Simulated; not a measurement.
An input for the program (CdS (Greenockite)):

```yaml
crystal:
  lattice:
    - [4.137, 0.0, 0.0]
    - [-2.0685, 3.5827470955, 0.0]
    - [0.0, 0.0, 6.7144]
  atoms:
    - { symbol: Cd, position: [0.6666666667, 0.3333333333, 0.0] }
    - { symbol: Cd, position: [0.3333333333, 0.6666666667, 0.5] }
    - { symbol: S, position: [0.6666666667, 0.3333333333, 0.375] }
    - { symbol: S, position: [0.3333333333, 0.6666666667, 0.875] }
kpoints:
  mp_grid: { grid: [12, 12, 6] }
hamiltonian:
  xc: pbe
  pseudopotentials: { kind: paw, paw: { folder: soft_1 } }
scf:
  occupations: { method: fixed }
gw:
  n_empty_bands: 161
  ecut_chi: 150
  qp_bands: [v1, c1]
  qp_kpoints: []
  bse:
    transition_bands: [v6, c2]
    qp_source: scissors
    spin: both
    broadening: 0.15
    e_max: 6
    de: 0.05
    n_excitons: 12
    scissors: 0.833
```

```sh
dft run input.yaml --threads 4 --pin off --max-ram 138240MiB --backend cuda --events-out ev --progress --plain --runs-dir out --devices 1 --max-vram 26GiB
```

Question: How long will it take on 1 × NVIDIA H100 80GB HBM3 (shared by 3 runs) with 4 threads of AMD EPYC 7R13 (Zen 3), shared host, and how much memory?

It took 4.6 min; on shared hardware allow 2.3 min to 9.2 min. Peak host memory was 5.5 GiB. The sizes that set the cost: 1943 plane waves a state, 76 irreducible k points, 187 bands summed, 391 plane waves in the screening, 10404 rows in the electron-hole matrix and 8 SCF cycles.

The kernel grows as the square of the matrix size, and full diagonalisation as its cube.

[Paths, hosts, dates, memory and timing lines, banners, echoed tables and standing remarks are left out of the program output.]

[Logs are printed without paths, hosts, clocks, repeated set-up lines and the standing remarks that a program may print on its own settings, such as how far it seeks lower states.]

[Runs of the session that timed out or met a known fault of the program may be left out.]

[Cells called generated may have been cut or substituted from an entry of the Crystallography Open Database or the Materials Project.]

[Hosts, paths, dates, database ids (printed as entryN), source tags and the programs' standing remarks are cut or masked in the printed files.]
